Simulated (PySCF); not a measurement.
Ligand exchange on a metal centre used in film growth or etching (Zr OH-NH2). All species are isolated molecules in the gas phase. One relaxed conformer stands for each flexible species; it need not be the lowest.

The numbers are results of B3LYP-D3(BJ)/def2-TZVP // PBE-D3(BJ)/def2-SVP run with PySCF, not measurements. All candidates: neutral, multiplicity 1. B3LYP has the VWN-RPA correlation part, as in Gaussian. 

```
Property         Result
-------------  --------
HOMO           -6.73 eV
LUMO           -0.37 eV
HOMO–LUMO gap   6.36 eV
```

Problem. Say which member has these values.
A. [Zr(OH)(NH2)3]
B. [Zr(OH)2(NH2)2]
C. [Zr(NH2)4]
D. [Zr(OH)3(NH2)]

Solution. D, [Zr(OH)3(NH2)]. The others give [Zr(NH2)4]: -6.47 eV, -0.33 eV, 6.14 eV; [Zr(OH)2(NH2)2]: -6.47 eV, -0.36 eV, 6.10 eV; [Zr(OH)(NH2)3]: -6.46 eV, -0.31 eV, 6.14 eV
